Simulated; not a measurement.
Unnamed-code run on CrCl2 (Fm-3m, 3 atoms in the cell): self-consistent single point

Method of the run: PBE (plane waves, PAW; the unnamed code).

This input was run:

Input for the unnamed code:
```yaml
crystal:
  lattice:
    - [0.000000, 3.007432, 3.007432]
    - [3.007432, 0.000000, 3.007432]
    - [3.007432, 3.007432, 0.000000]
  atoms:
    - { symbol: Cr, position: [0.000000, 0.000000, 0.000000], spin: 3.0 }
    - { symbol: Cl, position: [0.250000, 0.250000, 0.250000] }
    - { symbol: Cl, position: [0.750000, 0.750000, 0.750000] }
kpoints:
  mp_grid: { grid: [5, 5, 5] }
hamiltonian:
  xc: pbe
  pseudopotentials: { kind: paw }
magnetization:
  spin_polarized: true
scf:
  occupations: { method: methfessel_paxton, width: 0.272 }
output:
  forces: true
  eigenvalues: true
  stress: true
```

Output, abridged:

```
WARN basis.ecutwfc = 420 eV, the default
WARN dft: RAYON_NUM_THREADS=1 ignored (pool sized by the plan → 1); use --threads N
Pseudopotentials: kind: paw
Pseudopotential: Cr, paw, valence charge 14
Pseudopotential: Cl, paw, valence charge 7
Crystal: 3 atoms, lattice volume = 54.402 Å³
Basis set: ecut = 420 eV, 1067 PW (Γ), exchange–correlation on 60×60×60 points (8 copies of the dense FFT grid, shifted against one another)
Bands: 20, of which v1, the nominal top of the filled ones, is band 14 counted from 1 (13 counted from 0)
Symmetry: 48 space group operations
Space group: Fm-3m (ITA 225), of the structure as read, at distance tolerance 3.8e-5 Å
Magnetic group: BNS 225.116 (UNI 1618), of the structure as read, at distance tolerance 3.8e-5 Å
k-points: 10 of 125
Initial density: superposition of atomic densities (chi_scale 0.1, normalization cell, long waves kept (reshape's long-wave potential 0.00 eV rms))
Starting moments: Σ|m| = 3 μB on 1 of 3 sites
Initial wavefunctions: pseudopotential atomic-orbital guess
Eigensolver: davidson
Functional: x = pbe(κ = 0.804, μ = 0.2195149727645171), c = pbe(β = 0.06672455060314922)
SCF iter   1: F=—  HF=-5539.558517 eV  |F-HF|=—  |Δ(HF+E_count)|=         —  Δρ=1.14e-1 (↑1.14e-1 ↓3.29e-2)  dr2=5.22e0  dr2_m=2.49e0  M=4.000 μB ∫|m|=4.209 μB  β_m=0.30  ethr=3.10e-3  ⟨swp⟩=4.4  Hψ=1574  notcnv=0
Mixer restart at iter 1: flushing history
all-band conjugate gradients solve this SCF's bands
preconditioner: auto → Kerker (q_TF=auto, 2.442 Å⁻¹)
spin=Collinear: Kerker preconditioning applied to the charge; magnetization (m = ρ↑ − ρ↓) channel mixes plain (no charge-response kernel on spin).
SCF iter   2: F=—  HF=-5538.401856 eV  |F-HF|=—  |Δ(HF+E_count)|=    1.16e0  Δρ=5.37e-2 (↑5.37e-2 ↓2.77e-2)  dr2=8.96e-1  dr2_m=7.72e-1  M=4.000 μB ∫|m|=4.069 μB  β_m=0.43  ethr=3.10e-3  ⟨swp⟩=2.0  Hψ=903  notcnv=0  defer=29
SCF iter   3: F=—  HF=-5538.125997 eV  |F-HF|=—  |Δ(HF+E_count)|=   2.76e-1  Δρ=1.31e-2 (↑1.30e-2 ↓1.31e-2)  dr2=7.03e-2  dr2_m=7.15e-2  M=4.000 μB ∫|m|=4.027 μB  β_m=0.60  ethr=3.10e-3  ⟨swp⟩=1.6  Hψ=537  notcnv=0  defer=29
SCF iter   4: F=—  HF=-5538.195858 eV  |F-HF|=—  |Δ(HF+E_count)|=   6.99e-2  Δρ=4.60e-3 (↑4.60e-3 ↓2.69e-3)  dr2=3.23e-2  dr2_m=6.92e-4  M=4.000 μB ∫|m|=4.020 μB  β_m=0.80  ethr=2.51e-4  ⟨swp⟩=2.8  Hψ=708  notcnv=0  defer=29
SCF iter   5: F=—  HF=-5538.205921 eV  |F-HF|=—  |Δ(HF+E_count)|=   1.01e-2  Δρ=1.52e-3 (↑1.52e-3 ↓7.21e-4)  dr2=2.35e-3  dr2_m=2.68e-4  M=4.000 μB ∫|m|=4.025 μB  β_m=0.90  ethr=1.15e-4  ⟨swp⟩=2.7  Hψ=653  notcnv=0  defer=29
SCF iter   6: F=—  HF=-5538.207841 eV  |F-HF|=—  |Δ(HF+E_count)|=   1.92e-3  Δρ=5.35e-4 (↑5.35e-4 ↓3.93e-4)  dr2=8.02e-4  dr2_m=5.29e-6  M=4.000 μB ∫|m|=4.024 μB  β_m=0.95  ethr=8.41e-6  ⟨swp⟩=2.0  Hψ=578  notcnv=0  defer=29
SCF iter   7: F=—  HF=-5538.208522 eV  |F-HF|=—  |Δ(HF+E_count)|=   6.82e-4  Δρ=2.48e-4 (↑2.48e-4 ↓1.28e-4)  dr2=7.69e-5  dr2_m=4.23e-6  M=4.000 μB ∫|m|=4.023 μB  β_m=0.97  ethr=2.86e-6  ⟨swp⟩=2.1  Hψ=540  notcnv=0  defer=29
SCF iter   8: F=—  HF=-5538.147755 eV  |F-HF|=—  |Δ(HF+E_count)|=         —  Δρ=2.19e-4 (↑2.19e-4 ↓2.23e-5)  dr2=2.19e-5  dr2_m=5.51e-6  M=4.000 μB ∫|m|=4.024 μB  β_m=0.97  ethr=2.75e-7  ⟨swp⟩=2.2  Hψ=617  notcnv=0  defer=29
Mixer restart at iter 8: flushing history
iteration 8: the input's own smearing fills from here on; a Gaussian of 0.272 eV has filled iterations ahead of it
SCF iter   9: F=—  HF=-5538.147764 eV  |F-HF|=—  |Δ(HF+E_count)|=   8.99e-6  S|Δr|=    0.00e0  Δρ=2.02e-4 (↑2.02e-4 ↓5.05e-5)  dr2=2.94e-5  dr2_m=3.20e-6  M=4.000 μB ∫|m|=4.025 μB  β_m=0.74  ethr=7.83e-8  ⟨swp⟩=2.0  Hψ=653  notcnv=0  defer=29
SCF iter  10: F=—  HF=-5538.147756 eV  |F-HF|=—  |Δ(HF+E_count)|=   7.65e-6  S|Δr|=    0.00e0  Δρ=2.09e-5 (↑2.09e-5 ↓1.05e-5)  dr2=3.27e-7  dr2_m=4.00e-8  M=4.000 μB ∫|m|=4.025 μB  β_m=0.86  ethr=7.83e-8  ⟨swp⟩=2.0  Hψ=558  notcnv=0  defer=29
SCF iter  11: F=-5538.147757 eV  HF=-5538.147757 eV  |F-HF|=1.37e-7  |Δ(HF+E_count)|=   9.00e-7  S|Δr|=    0.00e0  Δρ=5.69e-6 (↑5.69e-6 ↓3.57e-6)  dr2=5.49e-8  dr2_m=1.80e-9  M=4.000 μB ∫|m|=4.025 μB  ethr=3.57e-10  ⟨swp⟩=7.5  Hψ=1948  notcnv=0
SCF 1 converged in 11 iterations: F = -5538.147757 eV  dr2 = 5.49e-8
Stability not checked (fill_not_monotonic)
SCF converged after 11 iterations
Magnetization: 4.0000 μB (16.0000 up, 12.0000 down)
Absolute magnetization: 4.0246 μB (∫|ρ↑−ρ↓|, with the PAW one-centre terms)
Spin contamination: 0.0493 ħ² per cell (⟨S²⟩ above its minimum at these occupations)
Per-site moments (μB) at R_I (Å): [(3.5556420897224195, 1.0743614112636246), (0.007508423282907504, 1.074361411263625), (0.00750842328290746, 1.0743614112636246)]
Free energy (F): -5538.147757 eV
Harris-Foulkes:  -5538.147757 eV  (|F-HF|=1.37e-7)
Internal energy: -5538.111526 eV  (E = F + TS)
E sigma→0 (E₀):  -5538.138699 eV
Entropy (-TS):   -0.036231 eV (-12.077 meV/atom)
Fermi energy:    9.054712 eV
--- Per-component energies (eV) ---
  E_band       = -270.692699
  E_kinetic    = 668.043700
  E_local      = -2299.435764  (includes V_loc(G=0)·N_el)
  E_nonlocal   = 143.574692
  E_hartree    = 939.123886
  E_xc         = -353.101070
  E_vxc        = -421.100689  (∫ρ·V_xc dr)
  E_paw        = -2518.693234  (= ΣΔE_a)
  E_vpaw       = -240.015369  (= ΣTr[D̂ρ^β])
  E_aug_tail   = 0.000545  (compensation charges beyond the density's cutoff)
  E_ewald      = -2117.624281
  E_smearing   = -0.036231  (= −TS)
  E_closure    = 0.000000  (closes the sum)
  Σ components = -5538.147757   (vs F -5538.147757, Δ=0.00e0)
--- Forces (eV/Å), atoms counted from 1 ---
  atom   1  Cr    -0.00000000     0.00000000    -0.00000000
   [... zero for the other atoms too ...]
  max |Σ_I F_I| component: 2.31e-17 eV/Å
--- Stress (GPa, compression-positive) ---
        9.790300       0.000000       0.000000
        0.000000       9.790300       0.000000
       -0.000000       0.000000       9.790300
  P = ⅓ Tr σ = 9.7903 GPa (97.903 kbar)
  The stress holds the Pulay correction. Without it, at fixed plane waves, as pw.x and ABINIT print it: P = 9.7726 GPa
--- Band table (eV; the first three rows and the last of 20) ---
  k-point 0 ↑: bands = ["-63.9851", "-35.3695", "-35.3695", "-35.3695", "-8.5841", "-5.9290", "2.8312", "2.8312", "2.8312", "6.1436", "6.1436", "6.1436", "7.2570", "7.2570", "9.3263", "9.3263", "9.3263", "11.8290", "13.3435", "13.3435"]
  k-point 1 ↑: bands = ["-63.9851", "-35.3707", "-35.3697", "-35.3697", "-8.3397", "-6.2224", "3.0197", "3.0197", "3.2220", "5.2098", "5.4848", "5.4848", "7.5231", "7.5231", "8.7738", "9.2005", "9.2005", "12.9764", "13.9779", "14.2011"]
  k-point 2 ↑: bands = ["-63.9850", "-35.3726", "-35.3700", "-35.3700", "-7.7064", "-6.9080", "3.4909", "3.4909", "3.6755", "4.2559", "4.6084", "4.6084", "7.4716", "7.4716", "8.1547", "9.1978", "9.1978", "14.1508", "15.3886", "16.1442"]
  k-point 9 ↓: bands = ["-60.1754", "-31.6184", "-31.6172", "-31.6159", "-7.3954", "-7.0003", "2.2340", "2.4490", "3.9251", "4.8423", "6.2335", "6.6668", "10.8345", "11.0180", "11.3689", "11.4357", "11.7393", "14.6175", "15.9030", "17.3087"]
```

The run converged in 11 iterations.

The starting cell was generated: these elements placed on a structure prototype, without a prior relaxation; it need not be a known phase or ordering of this composition. With one magnetic atom in the cell only a parallel order is possible. With a pressure of about 10 GPa the cell is away from its equilibrium volume at this level. The unnamed code's pressure includes its estimate of the finite-basis (Pulay) stress.
